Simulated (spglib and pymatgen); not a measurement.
# MnFePd$_{6}$ in P4/mmm

Space group P4/mmm (No. 123); a = b = 3.882 Å, c = 7.759 Å, α = β = γ = 90.00°

```
atom  site  symmetry       x       y       z
----  ----  --------  ------  ------  ------
Mn      1b     4/mmm  0.0000  0.0000  0.5000
Fe      1a     4/mmm  0.0000  0.0000  0.0000
Pd      1c     4/mmm  0.5000  0.5000  0.0000
Pd      1d     4/mmm  0.5000  0.5000  0.5000
Pd      4i      2mm.  0.0000  0.5000  0.2451
```

Task: Do the factor-group analysis of the Γ-point phonons.

Result: Point group 4/mmm, 8 atoms in the primitive cell, 24 modes. Γ = A1g + B1g + 2Eg + 5A2u + B2u + 6Eu. Acoustic: A2u + Eu. IR active: 4A2u + 5Eu. Raman active: A1g + B1g + 2Eg. Silent: B2u. (Labels as in phonopy's character tables, standard setting.)

Structure: Materials Project mp-1221696, relaxed with DFT. Analysis: spglib and pymatgen, 0.01 Å.
